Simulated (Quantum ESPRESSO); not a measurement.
Quantum ESPRESSO 7.5, DFT, PBE, plane waves, PseudoDojo 0.5 standard norm-conserving PBE (local tails restored to the Coulomb form): fcc Al, atoms displaced (Al28), 28 atoms. Basis and mesh were picked for this test and aren't claimed converged.

```json
{
  "cell": "4.05, 4.05, 28.35 Å; 90, 90, 90°",
  "distance_to_the_nearest_atom": "2.78 to 2.84 Å",
  "task": "scf",
  "k mesh": "3×3×1",
  "ecutwfc": "40 Ry",
  "ecutrho": "160 Ry",
  "occupations": "smearing",
  "smearing": "mv",
  "degauss": "0.02 Ry",
  "conv_thr": "2.8e-08 Ry",
  "tprnfor": "true",
  "tstress": "false",
  "k-point pools (-nk)": "2",
  "diagonalization": "david (default)",
  "k-points computed": "5",
  "bands": "50",
  "electrons": "84",
  "G-vectors of the density": "107411",
  "FFT grid": "32×32×216"
}
```

Settings of this run: mixing_mode = plain, mixing_beta = 1, mixing_ndim = 8; 8 ranks.

```
SCF iteration  band solver's avg # of iterations (first pass)  estimated scf accuracy (Ry)
-------------  ----------------------------------------------  ---------------------------
1                                                         3.6                   0.16609080
2                                                         4.8                   2.61981149
3                                                        12.6                  80.72244910
4                                                        11.2                  20.02367081
5                                                        11.0                  51.28813854
6                                                         9.4                   2.79374968
7                                                         4.0                   0.13448409
8                                                         2.2                   0.17158924
9                                                         2.0                   0.01590258
10                                                        4.8                   0.00588657
11                                                        3.6                   0.00378995
12                                                        1.6                   0.00026673
13                                                        8.2                   0.06643650
14                                                        8.6                   0.06075872
15                                                        8.0                   0.05057487
16                                                        6.8                   0.00656590
17                                                        4.6                   0.00012317
18                                                        3.4                   0.00057587
19                                                        2.2                   0.00001921
20                                                        4.8                   0.00026151
21                                                        4.8                   0.00001370
22                                                        2.6                   0.00002508
23                                                        3.0                   0.00021679
24                                                        3.0                   0.00002993
25                                                        7.0                   0.00977078
26                                                        7.4                   0.00000354
27                                                        2.0                   0.00000109
28                                                        7.2                   0.00015963
29                                                        7.2                   0.00000233
30                                                        2.2                   0.00000026
31                                                        2.8                   0.00000009
32                                                        1.8                   0.00000001
```

It converged after 32 SCF iterations.

Question: Which change of one setting makes this cycle converge in far fewer steps?

Answer: Several could match; the one computed here: mixing_mode = TF (13 SCF iterations), all else kept. The other changes of this size gave: mixing_beta = 0.2 (21); mixing_beta = 0.4 (21); mixing_beta = 0.7 (default) (27); mixing_beta = 0.1 (27). The first change moves the result by: energy equal as printed, forces (largest component) 0.24 meV/Å. Counts are of single runs.
